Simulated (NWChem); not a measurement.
System: Sb$_{4}$ cation, doublet; SMILES of the neutral closed-shell parent [Sb]12[Sb]3[Sb]1[Sb]23

Here is an NWChem input.

```
start job
memory heap 200 mb stack 900 mb global 1100 mb
charge 1
geometry units angstroms noautoz
  Sb     1.085181     1.085181    -0.905729
  Sb    -1.085181    -1.085181    -0.905729
  Sb     1.085181    -1.085181     0.905729
  Sb    -1.085181     1.085181     0.905729
end
basis spherical
  * library def2-svp
end
ecp
  Sb library def2-ecp
end
dft
  odft
  mult 2
  xc xwpbe 0.80 cpbe96 1.0 hfexch 1.00
  cam 0.2 cam_alpha 0.2 cam_beta 0.8
  iterations 150
  mulliken
end
task dft energy
```

Excerpt of the output:

```
             Northwest Computational Chemistry Package (NWChem) 7.3.0
             --------------------------------------------------------

 D2D symmetry detected

                             Geometry "geometry" -> ""
                             -------------------------

 Output coordinates in angstroms (scale by  1.889725989 to convert to a.u.)

  No.       Tag          Charge          X              Y              Z
 ---- ---------------- ---------- -------------- -------------- --------------
    1 Sb                  51.0000     1.08518100     1.08518100    -0.90572900
    2 Sb                  51.0000    -1.08518100    -1.08518100    -0.90572900
    3 Sb                  51.0000     1.08518100    -1.08518100     0.90572900
    4 Sb                  51.0000    -1.08518100     1.08518100     0.90572900

 Effective nuclear repulsion energy (a.u.)    2844.3608876147

      Symmetry information
      --------------------

 Group name             D2d
 Group number             32
 Group order               8
 No. of unique centers     1

 Summary of "ao basis" -> "ao basis" (spherical)
 ------------------------------------------------------------------------------
       Tag                 Description            Shells   Functions and Types
 ---------------- ------------------------------  ------  ---------------------
 Sb                         def2-svp                10       26   4s4p2d

      Symmetry analysis of basis
      --------------------------

        a1         18
        a2          8
        b1          8
        b2         18
        e          52

            General Information
            -------------------
          SCF calculation type: DFT
          Wavefunction type:  spin polarized.
          No. of atoms     :     4
          No. of electrons :    91
           Alpha electrons :    46
            Beta electrons :    45
          Charge           :     1
          Spin multiplicity:     2
          Use of symmetry is: on ; symmetry adaption is: on
          Maximum number of iterations: 150
          AO basis - number of functions:   104
                     number of shells:    40
          Convergence on energy requested:  1.00D-06
          Convergence on density requested:  1.00D-05
          Convergence on gradient requested:  5.00D-04

              XC Information
              --------------
                     Hartree-Fock (Exact) Exchange  1.000
                     LC-wPBE(h)Exchange Functional  0.800
            Perdew 1991 LDA Correlation Functional  1.000 local
           PerdewBurkeErnz. Correlation Functional  1.000 non-local

           Range-Separation Parameters
           ---------------------------
           Alpha           :  0.20
           Beta            :  0.80
           Gamma           :  0.20
           Short-Range HF  :     F

             Grid Information
             ----------------
          Grid used for XC integration:  medium
          Radial quadrature: Mura-Knowles
          Angular quadrature: Lebedev.
          Tag              B.-S. Rad. Rad. Pts. Rad. Cut. Ang. Pts.
          ---              ---------- --------- --------- ---------
          Sb                  1.45      123          11.0       590
          Grid pruning is: on
          Number of quadrature shells:   123
          Spatial weights used:  Erf1

      Superposition of Atomic Density Guess
      -------------------------------------

 Sum of atomic energies:       -1110.44925746

 Renormalizing density from      92.00 to     91

      Non-variational initial energy
      ------------------------------

 Total energy =    -954.687244
 1-e energy   =   -2803.526716
 2-e energy   =    1270.343928
 HOMO         =      -0.406491
 LUMO         =      -0.253169

   Symmetry analysis of molecular orbitals - initial alpha
   -------------------------------------------------------

  Numbering of irreducible representations:

     1 a1          2 a2          3 b1          4 b2          5 e

  Orbital symmetries:

     1 a1          2 e           3 e           4 b2          5 a1
     6 e           7 e           8 b2          9 b1         10 e
    11 e          12 a2         13 b2         14 a1         15 e
    16 e          17 a1         18 b1         19 e          20 e
    21 b2         22 a1         23 e          24 e          25 e
    26 e          27 b2         28 a2         29 b2         30 e
    31 e          32 b1         33 a1         34 e          35 e
    36 a2         37 a1         38 e          39 e          40 b2
    41 a1         42 b2         43 e          44 e          45 b1
    46 a1         47 e          48 e          49 a2         50 e
    51 e          52 b2         53 a1         54 a1         55 e
    56 e

   Symmetry analysis of molecular orbitals - initial beta
   ------------------------------------------------------

  Numbering of irreducible representations:

     1 a1          2 a2          3 b1          4 b2          5 e

  Orbital symmetries:

     1 a1          2 e           3 e           4 b2          5 a1
     6 e           7 e           8 b2          9 b1         10 e
    11 e          12 a2         13 b2         14 a1         15 e
    16 e          17 a1         18 b1         19 e          20 e
    21 b2         22 a1         23 e          24 e          25 e
    26 e          27 b2         28 a2         29 b2         30 e
    31 e          32 b1         33 a1         34 e          35 e
    36 a2         37 a1         38 e          39 e          40 b2
    41 a1         42 b2         43 e          44 e          45 b1
    46 a1         47 e          48 e          49 a2         50 e
    51 e          52 b2         53 a1         54 a1         55 e
    56 e

     ---------------------------------------------
      Total Density - Mulliken Population Analysis
     ---------------------------------------------

    Atom       Charge   Shell Charges
 -----------   ------   -------------------------------------------------------
    1 Sb  23    22.75   2.11 -0.07  1.34  0.59  2.95  3.07  1.52  1.15  9.85  0.25
    2 Sb  23    22.75   2.11 -0.07  1.34  0.59  2.95  3.07  1.52  1.15  9.85  0.25
    3 Sb  23    22.75   2.11 -0.07  1.34  0.59  2.95  3.07  1.52  1.15  9.85  0.25
    4 Sb  23    22.75   2.11 -0.07  1.34  0.59  2.95  3.07  1.52  1.15  9.85  0.25

     --------------------------------------------
      Spin Density - Mulliken Population Analysis
     --------------------------------------------

    Atom       Charge   Shell Charges
 -----------   ------   -------------------------------------------------------
    1 Sb  23     0.25  -0.00  0.00  0.00  0.00 -0.01  0.01  0.13  0.11  0.00  0.00
    2 Sb  23     0.25  -0.00  0.00  0.00  0.00 -0.01  0.01  0.13  0.11  0.00  0.00
    3 Sb  23     0.25  -0.00  0.00  0.00  0.00 -0.01  0.01  0.13  0.11  0.00  0.00
    4 Sb  23     0.25  -0.00  0.00  0.00  0.00 -0.01  0.01  0.13  0.11  0.00  0.00

   convergence    iter        energy       DeltaE   RMS-Dens  Diis-err
 ---------------- ----- ----------------- --------- --------- ---------
 d= 0,ls=0.0,diis     1   -960.8792605357 -1.54D+03  2.79D-03  1.24D-01
                                                     2.71D-03  1.19D-01
 d= 0,ls=0.0,diis     2   -960.9146300379 -3.54D-02  1.38D-03  1.28D-02
                                                     1.42D-03  1.29D-02
 d= 0,ls=0.0,diis     3   -960.9179217700 -3.29D-03  2.27D-04  2.36D-04
                                                     3.11D-04  2.51D-04
 d= 0,ls=0.0,diis     4   -960.9182099219 -2.88D-04  1.03D-04  6.51D-05
                                                     1.30D-04  6.75D-05
 d= 0,ls=0.0,diis     5   -960.9182988354 -8.89D-05  7.49D-05  3.97D-06
                                                     1.30D-04  8.76D-06
  Resetting Diis
 d= 0,ls=0.0,diis     6   -960.9183344473 -3.56D-05  5.25D-05  8.97D-07
                                                     6.78D-05  1.13D-06
 d= 0,ls=0.0,diis     7   -960.9183412306 -6.78D-06  1.01D-05  1.10D-07
                                                     6.31D-06  5.93D-08
 d= 0,ls=0.0,diis     8   -960.9183415894 -3.59D-07  1.16D-05  3.97D-08
                                                     8.45D-06  2.60D-08
 d= 0,ls=0.0,diis     9   -960.9183418256 -2.36D-07  3.96D-06  3.57D-09
                                                     3.95D-06  6.16D-09

         Total DFT energy =     -960.918341825600
      One electron energy =    -2819.091117872202
           Coulomb energy =     1357.097601090834
    Exchange-Corr. energy =      -77.420368892047
 Nuclear repulsion energy =      578.495543847814

 Numeric. integr. density =       90.999999937280

                  Occupations of the irreducible representations
                  ----------------------------------------------

                     irrep           alpha         beta
                     --------     --------     --------
                     a1                9.0          8.0
                     a2                3.0          3.0
                     b1                4.0          4.0
                     b2                8.0          8.0
                     e                22.0         22.0

                    DFT Final Alpha Molecular Orbital Analysis
                    ------------------------------------------

 Vector   44  Occ=1.000000D+00  E=-4.988495D-01  Symmetry=e
              MO Center=  5.2D-15, -7.0D-15, -1.7D-01, r^2= 5.6D+00
   Bfn.  Coefficient  Atom+Function         Bfn.  Coefficient  Atom+Function
  ----- ------------  ---------------      ----- ------------  ---------------
    13      0.273831  1 Sb pz                39     -0.273831  2 Sb pz
     3     -0.217122  1 Sb s                 29      0.217122  2 Sb s
    63      0.206766  3 Sb px                89      0.206766  4 Sb px
    16      0.182208  1 Sb pz                42     -0.182208  2 Sb pz
    64      0.151456  3 Sb py                90      0.151456  4 Sb py

 Vector   45  Occ=1.000000D+00  E=-4.836089D-01  Symmetry=b1
              MO Center=  7.4D-14,  3.7D-14, -3.7D-15, r^2= 5.2D+00
   Bfn.  Coefficient  Atom+Function         Bfn.  Coefficient  Atom+Function
  ----- ------------  ---------------      ----- ------------  ---------------
    11      0.220724  1 Sb px                12     -0.220724  1 Sb py
    37     -0.220724  2 Sb px                38      0.220724  2 Sb py
    63      0.220724  3 Sb px                64      0.220724  3 Sb py
    89     -0.220724  4 Sb px                90     -0.220724  4 Sb py
    14      0.144559  1 Sb px                15     -0.144559  1 Sb py

 Vector   46  Occ=1.000000D+00  E=-4.578535D-01  Symmetry=a1
              MO Center=  9.4D-15,  8.9D-16, -8.5D-16, r^2= 5.4D+00
   Bfn.  Coefficient  Atom+Function         Bfn.  Coefficient  Atom+Function
  ----- ------------  ---------------      ----- ------------  ---------------
    13      0.276374  1 Sb pz                39      0.276374  2 Sb pz
    65     -0.276374  3 Sb pz                91     -0.276374  4 Sb pz
    16      0.209794  1 Sb pz                42      0.209794  2 Sb pz
    68     -0.209794  3 Sb pz                94     -0.209794  4 Sb pz
    11      0.101449  1 Sb px                12      0.101449  1 Sb py

 Vector   47  Occ=0.000000D+00  E=-1.987255D-01  Symmetry=e
              MO Center= -2.2D-15,  1.1D-15, -6.0D-01, r^2= 6.4D+00
   Bfn.  Coefficient  Atom+Function         Bfn.  Coefficient  Atom+Function
  ----- ------------  ---------------      ----- ------------  ---------------
    14      0.349233  1 Sb px                40      0.349233  2 Sb px
    15      0.291187  1 Sb py                41      0.291187  2 Sb py
    11      0.285225  1 Sb px                37      0.285225  2 Sb px
    16      0.273275  1 Sb pz                42     -0.273275  2 Sb pz
    12      0.219615  1 Sb py                38      0.219615  2 Sb py

 Vector   48  Occ=0.000000D+00  E=-1.987255D-01  Symmetry=e
              MO Center= -7.8D-15,  1.9D-15,  6.0D-01, r^2= 6.4D+00
   Bfn.  Coefficient  Atom+Function         Bfn.  Coefficient  Atom+Function
  ----- ------------  ---------------      ----- ------------  ---------------
    67      0.349233  3 Sb py                93      0.349233  4 Sb py
    66     -0.291187  3 Sb px                92     -0.291187  4 Sb px
    64      0.285225  3 Sb py                90      0.285225  4 Sb py
    68      0.273275  3 Sb pz                94     -0.273275  4 Sb pz
    63     -0.219615  3 Sb px                89     -0.219615  4 Sb px

 Vector   49  Occ=0.000000D+00  E=-1.669563D-01  Symmetry=a2
              MO Center= -1.2D-13, -4.9D-14,  7.0D-15, r^2= 6.9D+00
   Bfn.  Coefficient  Atom+Function         Bfn.  Coefficient  Atom+Function
  ----- ------------  ---------------      ----- ------------  ---------------
    14      0.321646  1 Sb px                15     -0.321646  1 Sb py
    40     -0.321646  2 Sb px                41      0.321646  2 Sb py
    66     -0.321646  3 Sb px                67     -0.321646  3 Sb py
    92      0.321646  4 Sb px                93      0.321646  4 Sb py
    11      0.227441  1 Sb px                12     -0.227441  1 Sb py

                     DFT Final Beta Molecular Orbital Analysis
                     -----------------------------------------

 Vector   43  Occ=1.000000D+00  E=-4.894130D-01  Symmetry=e
              MO Center= -3.9D-15,  3.4D-14, -1.3D-01, r^2= 5.6D+00
   Bfn.  Coefficient  Atom+Function         Bfn.  Coefficient  Atom+Function
  ----- ------------  ---------------      ----- ------------  ---------------
    13      0.257847  1 Sb pz                39     -0.257847  2 Sb pz
     3     -0.227279  1 Sb s                 29      0.227279  2 Sb s
    63      0.227768  3 Sb px                89      0.227768  4 Sb px
    16      0.171507  1 Sb pz                42     -0.171507  2 Sb pz
    64      0.169890  3 Sb py                90      0.169890  4 Sb py

 Vector   44  Occ=1.000000D+00  E=-4.840058D-01  Symmetry=b2
              MO Center= -1.5D-14,  1.5D-14, -3.1D-15, r^2= 5.3D+00
   Bfn.  Coefficient  Atom+Function         Bfn.  Coefficient  Atom+Function
  ----- ------------  ---------------      ----- ------------  ---------------
    11      0.180519  1 Sb px                12      0.180519  1 Sb py
    37     -0.180519  2 Sb px                38     -0.180519  2 Sb py
    63     -0.180519  3 Sb px                64      0.180519  3 Sb py
    89      0.180519  4 Sb px                90     -0.180519  4 Sb py
     3      0.142688  1 Sb s                 29      0.142688  2 Sb s

 Vector   45  Occ=1.000000D+00  E=-4.809064D-01  Symmetry=b1
              MO Center=  1.7D-13,  4.9D-14, -3.5D-15, r^2= 5.2D+00
   Bfn.  Coefficient  Atom+Function         Bfn.  Coefficient  Atom+Function
  ----- ------------  ---------------      ----- ------------  ---------------
    11      0.221761  1 Sb px                12     -0.221761  1 Sb py
    37     -0.221761  2 Sb px                38      0.221761  2 Sb py
    63      0.221761  3 Sb px                64      0.221761  3 Sb py
    89     -0.221761  4 Sb px                90     -0.221761  4 Sb py
    14      0.144129  1 Sb px                15     -0.144129  1 Sb py

 Vector   46  Occ=0.000000D+00  E=-2.704879D-01  Symmetry=a1
              MO Center=  5.1D-15, -2.2D-15, -4.8D-17, r^2= 5.7D+00
   Bfn.  Coefficient  Atom+Function         Bfn.  Coefficient  Atom+Function
  ----- ------------  ---------------      ----- ------------  ---------------
    13      0.265207  1 Sb pz                39      0.265207  2 Sb pz
    65     -0.265207  3 Sb pz                91     -0.265207  4 Sb pz
    16      0.230612  1 Sb pz                42      0.230612  2 Sb pz
    68     -0.230612  3 Sb pz                94     -0.230612  4 Sb pz
    10     -0.096733  1 Sb pz                36     -0.096733  2 Sb pz

[...]
```

Level: LRC-wPBEh/def2-SVP with def2 effective core potentials on Sb, spin-unrestricted. In the optimisation the excess spin sits in a1 (D2d, its own frame). Structure relaxed at the PBE-D3(BJ)/def2-SVP, spin-unrestricted level. Not confirmed as a minimum by frequencies. This spin state was assumed; another may lie lower. No stability test was run on the SCF state. def2 effective core potentials on Sb; no spin-orbit coupling.
